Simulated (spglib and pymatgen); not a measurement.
# LiFe(SiO$_{3}$)$_{2}$ in C2/c

```cif
data_Fe4Li4O24Si8
_chemical_formula_sum 'Li4 Fe4 Si8 O24'
_space_group_name_H-M_alt 'C2/c'
_space_group_IT_number 15
_space_group_name_Hall '-C 2yc'
_cell_length_a 9.83973
_cell_length_b 8.80213
_cell_length_c 5.36274
_cell_angle_alpha 90.000
_cell_angle_beta 110.802
_cell_angle_gamma 90.000
loop_
_atom_site_label
_atom_site_type_symbol
_atom_site_symmetry_multiplicity
_atom_site_Wyckoff_symbol
_atom_site_fract_x
_atom_site_fract_y
_atom_site_fract_z
_atom_site_occupancy
Li1 Li 4 e 0.00000 0.74809 0.25000 1
Fe1 Fe 4 e 0.00000 0.10300 0.25000 1
Si1 Si 8 f 0.20409 0.41083 0.23130 1
O1 O 8 f 0.11589 0.08527 0.65008 1
O2 O 8 f 0.35372 0.00363 0.05998 1
O3 O 8 f 0.13127 0.24370 0.17147 1
```

Problem. Decompose the zone-centre vibrations into irreducible representations and say which are IR or Raman active.

Solution. Point group 2/m, 20 atoms in the primitive cell, 60 modes. Γ = 14Ag + 16Bg + 14Au + 16Bu. Acoustic: Au + 2Bu. IR active: 13Au + 14Bu. Raman active: 14Ag + 16Bg. Silent: none. (Labels as in phonopy's character tables, standard setting.)

Structure: Materials Project mp-510708, relaxed with DFT. (spglib and pymatgen; tolerance 0.01 Å.)
